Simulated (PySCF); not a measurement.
Gas-phase reaction: CH₃CF₃ ⇌ CH₂CF₂ + H + F

Method: PySCF energies (xtb for GFN2) plus ideal-gas RRHO corrections (1 bar). † marks an energy on the PBE0/def2-TZVP geometry and frequencies; other levels use their own. CCSD(T) freezes the core. Open shells (unrestricted): H (multiplicity 2), F (multiplicity 2); the rest are closed-shell singlets. GFN2 has no spin-polarisation term. Spin-orbit splitting is ignored; it lowers the true energy and changes the entropy of F. CCSD(T) isn't extrapolated to the basis-set limit.

```json
[
 {"level": "CCSD(T)/def2-SVP†", "ΔH°(298 K), kJ": "…"},
 {"level": "GFN2-xTB", "ΔH°(298 K), kJ": "…"},
 {"level": "HF/def2-TZVP†", "ΔH°(298 K), kJ": "522"},
 {"level": "M06-2X/def2-TZVP†", "ΔH°(298 K), kJ": "699"},
 {"level": "PBE/def2-TZVP†", "ΔH°(298 K), kJ": "…"},
 {"level": "PBE0/def2-QZVP†", "ΔH°(298 K), kJ": "688"},
 {"level": "ωB97M-V/def2-TZVP†", "ΔH°(298 K), kJ": "700"}
]
```

**Question.** What belongs in the gaps?

**Answer.** 
- CCSD(T)/def2-SVP†, ΔH°(298 K), kJ: 678
- GFN2-xTB, ΔH°(298 K), kJ: 701
- PBE/def2-TZVP†, ΔH°(298 K), kJ: 695
